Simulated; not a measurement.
# Quick settings and what they miss: SrCu4As2 (P1, 7 atoms in the cell)

Self-consistent single point.

```
CELL_PARAMETERS angstrom
      2.07843     1.19998     7.88018
     -2.07843     1.19998     7.88018
      0.00000    -2.39996     7.88018
ATOMIC_POSITIONS crystal
  Sr 0.00581 0.99825 0.99388
  Cu 0.55974 0.55936 0.55641
  Cu 0.44318 0.43716 0.44375
  Cu 0.86117 0.84988 0.85551
  Cu 0.13851 0.15047 0.14488
  As 0.74870 0.75417 0.75627
  As 0.24288 0.25071 0.24929
```

Level of theory: PBEsol, default PAW files made with PBE (plane waves).

Base settings: basis.ecutwfc = 420 eV; kpoints.mp_grid.grid = 5 5 5; hamiltonian.xc = pbesol; hamiltonian.pseudopotentials = {kind: paw} (the program's default PAW files); scf.occupations.method = cold; scf.occupations.width = 0.272 eV.

Tight run (finer mesh or higher cutoff; not a proven limit): basis.ecutwfc: 420 eV → 590 eV; kpoints.mp_grid.grid: 5 5 5 → 7 7 7; scf.convergence.dr2_threshold: default (1e-07 eV) → 1e-09 eV. It gave Fermi level (on the code's own zero) 13.28 eV; pressure -2.44 GPa; largest force (vector length) 0.170 eV/Å.

Quick runs, as changes from the base:
- A: the base itself
- B: basis.ecutwfc: 420 eV → 295 eV; kpoints.mp_grid.grid: 5 5 5 → 4 4 4
- C: kpoints.mp_grid.grid: 5 5 5 → 4 4 4; hamiltonian.xc: pbesol → lda [LDA (PW92)]
- D: basis.ecutwfc: 420 eV → 335 eV; kpoints.mp_grid.grid: 5 5 5 → 6 6 6
- E: basis.ecutwfc: 420 eV → 250 eV; kpoints.mp_grid.grid: 5 5 5 → 6 6 6; scf.occupations.method: cold → gaussian
- F: basis.ecutwfc: 420 eV → 210 eV; kpoints.mp_grid.grid: 5 5 5 → 4 4 4; scf.occupations.method: cold → methfessel_paxton; scf.convergence.dr2_threshold: default (1e-07 eV) → 0.0001 eV

Energies are extrapolated to zero smearing width, which holds to low order in the width alone.

Dashes: time of B, C, F, under 30 s; energy of C, another energy zero.

† marks runs with another functional, U, potentials or spin treatment: their distance from the tight run is not a convergence error alone.

The count of work is k-points × plane waves × bands × iterations; it is no time. Core times come from one kind of shared machine and are given to one figure; runs under 30 s give none.

Pressures in the table are the program's without its Pulay estimate, at a fixed set of plane waves; the tight run's value above holds the estimate.

The starting cell comes from a database of computed structures (which also holds hypothetical and non-ambient phases and stackings), without a prior relaxation at this level. Its atoms were displaced at random from the sites of space group no. 166. Spin polarisation is off. The run gives no clean gap (levels at the Fermi energy touch, overlap or are partly filled at this smearing), which alone does not show that the compound is a metal.

```
run  energy less tight (meV/atom)  pressure less tight (GPa)  largest miss in a force vector (eV/Å)  count of work / tight  core time / tight (rough)
---  ----------------------------  -------------------------  -------------------------------------  ---------------------  -------------------------
A                             9.5                      -0.19                                  0.083                   0.16                        0.2
B                           249.2                     -19.79                                  0.216                  0.062                          –
C†                              –                      -3.49                                  0.059                   0.10                          –
D                            29.8                      -3.09                                  0.045                   0.21                        0.3
E                          1606.7                     -99.43                                  0.132                   0.15                        0.3
F                          7076.5                    -331.63                                  0.603                  0.032                          –
```

Among the runs at the tight run's level, the energy misses run from 9.5 to 7076.5 meV/atom.

Keys are those of the program.
